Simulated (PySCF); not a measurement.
Gas-phase reaction: AlOH + AlF₂OH + 2 HO₂ → 2 AlOF + 2 H₂O₂

Computed with PySCF (xtb for GFN2) and rigid-rotor harmonic-oscillator thermochemistry at 1 bar. S°(298 K) at PBE0/def2-TZVP differs from the NASA 1993 table for AlOH (+24 J/mol/K), AlOF (+8 J/mol/K), H₂O₂ (-8 J/mol/K); whether the harmonic model or the table's entry is off was not settled. † marks an energy on the PBE0/def2-TZVP geometry and frequencies; other levels use their own. MP2 freezes the core. Open shells (unrestricted): HO₂ (multiplicity 2); the rest are closed-shell singlets. GFN2 has no spin-polarisation term. B3LYP is the form with VWN-RPA correlation. No R ln 2 is added for the mirror-image form of H₂O₂. AlF₂OH: computed as isolated molecules; such fragments, hydroxides, amides, oligomers or adducts are transient or little studied in the gas. MP2 isn't extrapolated to the basis-set limit; its ΔH°(298 K) is 136.0 kJ in def2-SVP and 72.3 kJ in def2-TZVPP. The harmonic model lacks anharmonicity and excited electronic states, which grow with temperature; levels with a mode under 35 cm⁻¹ are left out. Internal rotation in H₂O₂ is treated as a harmonic vibration of one conformer, which makes the entropy rough. Soft modes under 120 cm⁻¹ make the harmonic entropy rough for AlOH. Warning, point group unlike the PBE0 one: H₂O₂ (GFN2-xTB).

ΔH° and ΔS° at 298 K: B3LYP/def2-TZVP† 204 kJ, -53 J/K; GFN2-xTB -278 kJ, -37 J/K; MP2/def2-TZVPP† 72 kJ, -53 J/K.

Q: With the heat capacities included, give log10 K (1 bar) at 500, 600, 800, 1800, 2000 K from B3LYP/def2-TZVP†, GFN2-xTB, MP2/def2-TZVPP†.

A: 
```tsv
T (K)	B3LYP/def2-TZVP†	GFN2-xTB	MP2/def2-TZVPP†
500	-24.1	27.1	-10.4
600	-20.6	22.3	-9.2
800	-16.2	16.2	-7.6
1800	-8.9	6.0	-5.1
2000	-8.3	5.2	-4.9
```
